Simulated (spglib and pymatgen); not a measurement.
```yaml
crystal:
  lattice:
    - [5.73688, 0.00000, 0.00000]
    - [0.00000, 5.71438, 0.00000]
    - [-2.23931, 0.00000, 5.35661]
  atoms:
    - { symbol: Fe, position: [0.73586, 0.99090, 0.71218] }
    - { symbol: Fe, position: [0.26414, 0.00910, 0.28782] }
    - { symbol: Fe, position: [0.26414, 0.49090, 0.78782] }
    - { symbol: Fe, position: [0.73586, 0.50910, 0.21218] }
    - { symbol: P, position: [0.85858, 0.63458, 0.61826] }
    - { symbol: P, position: [0.14142, 0.36542, 0.38174] }
    - { symbol: P, position: [0.14142, 0.13458, 0.88174] }
    - { symbol: P, position: [0.85858, 0.86542, 0.11826] }
    - { symbol: Se, position: [0.66170, 0.37126, 0.81505] }
    - { symbol: Se, position: [0.33830, 0.62874, 0.18495] }
    - { symbol: Se, position: [0.33830, 0.87126, 0.68495] }
    - { symbol: Se, position: [0.66170, 0.12874, 0.31505] }
```

Problem. Give it as an XYZ file.

Solution. 
```xyz
12
Lattice="5.7369 0.0000 0.0000 0.0000 5.7144 0.0000 -2.2393 0.0000 5.3566" Properties=species:S:1:pos:R:3 pbc="T T T"
Fe     2.6267     5.6624     3.8149
Fe     0.8708     0.0520     1.5417
Fe    -0.2488     2.8052     4.2200
Fe     3.7464     2.9092     1.1366
P      3.5411     3.6262     3.3118
P     -0.0435     2.0881     2.0448
P     -1.1632     0.7690     4.7231
P      4.6607     4.9453     0.6335
Se     1.9709     2.1215     4.3659
Se     1.5266     3.5929     0.9907
Se     0.4070     4.9787     3.6690
Se     3.0906     0.7357     1.6876
```

Coordinates from mp-1103067 of the Materials Project (computed, not measured). Analysis: spglib and pymatgen, 0.01 Å.
